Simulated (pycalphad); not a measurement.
Computed with pycalphad from the COST 507 light-alloy database (1999), at 1 atm. These are 1990s assessments: newer ones move some temperatures and phases. Amounts are mole fractions of atoms.

Question: Give the equilibrium state of Al-1.081Mn-2.218Fe (wt.%) at 930 K.

Answer: liquid, fraction 0.958, with 0.57 Mn, 1.6 Fe wt.%; AL6MN, fraction 0.039, with 11.9 Mn, 13.6 Fe wt.%; AL13FE4, fraction 0.003, with 4.4 Mn, 34.8 Fe wt.%.

Question: Give the equilibrium state of Al-1.081Mn-2.218Fe (wt.%) at 730 K.

Answer: fcc, fraction 0.894, with 0.02 Mn, <0.01 Fe wt.%; AL6MN, fraction 0.094, with 9.7 Mn, 15.9 Fe wt.%; AL13FE4, fraction 0.012, with 2.8 Mn, 36.2 Fe wt.%.

Database names, with the compositions (at.%) that they take in these runs: AL13FE4: Al 76 Fe 21 Mn 1-3; AL6MN: Al 86 Fe 8-10 Mn 5-7.
